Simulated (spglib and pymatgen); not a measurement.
```
Ba(AlTe2)2
1.0
   -4.34468     4.34468     3.36481
    4.34468    -4.34468     3.36481
    4.34468     4.34468    -3.36481
Ba Al Te
1 2 4
Direct
  0.00000   0.00000   0.00000
  0.00000   0.50000   0.50000
  0.50000   0.00000   0.50000
  0.08500   0.91500   0.50000
  0.91500   0.41500   0.83000
  0.41500   0.58500   0.50000
  0.58500   0.08500   0.17000
```

**Question.** Compute the reciprocal basis b1, b2, b3 (a_i·b_j = 2π δ_ij).

**Answer.** rows in 1/Å:
```
0.0000  0.7231  0.9337
0.7231  0.0000  0.9337
0.7231  0.7231  0.0000
```

Zone volume 0.9763 Å⁻³.

**Question.** Reduce the Γ-centred 6×6×6 Monkhorst–Pack mesh by symmetry and time reversal: how many points are left?

**Answer.** 30 of 216.

The structure is the DFT-relaxed one (GGA, GGA+U or r2SCAN) of Materials Project entry mp-38394. Analysis: spglib and pymatgen, 0.01 Å.
